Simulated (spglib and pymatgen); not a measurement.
CeSi2Ni: one structure

This cell was written in a non-standard basis with a shifted origin.

```xyz
8
Lattice="-4.4421 0.7683 -7.0974 -2.9678 -3.0638 -7.2457 -3.2889 -1.3394 1.9135" Properties=species:S:1:pos:R:3 pbc="T T T"
Ce    -4.0900    -2.0442    -4.9738
Ce    -4.1540    -2.2242    -0.9577
Ni    -7.0216    -0.9682    -5.0074
Ni    -5.6645    -2.5319    -8.0214
Si    -6.7066    -2.8548   -10.0385
Si    -5.8939    -0.4586    -6.9644
Si    -8.9474    -3.7092   -10.2361
Si    -6.7922    -3.0415    -6.0644
```

Determine the space group and list the independent atoms.

Orthorhombic, point group mmm, Pearson symbol oS16; the primitive cell holds 8 atoms. Sites, in one of the equivalent choices of origin:

Space group Cmcm (No. 63); a = 4.1086 Å, b = 16.3065 Å, c = 4.0339 Å, α = β = γ = 90.00°

```tsv
atom	site	symmetry	x	y	z
Ce	4c	m2m	0.0000	0.1067	0.7500
Si	4c	m2m	0.0000	0.2494	0.2500
Si	4c	m2m	0.0000	0.5402	0.2500
Ni	4c	m2m	0.0000	0.6809	0.2500
```

The structure is the DFT-relaxed one (GGA, GGA+U or r2SCAN) of Materials Project entry mp-15653. By spglib and pymatgen, symprec 0.01 Å.
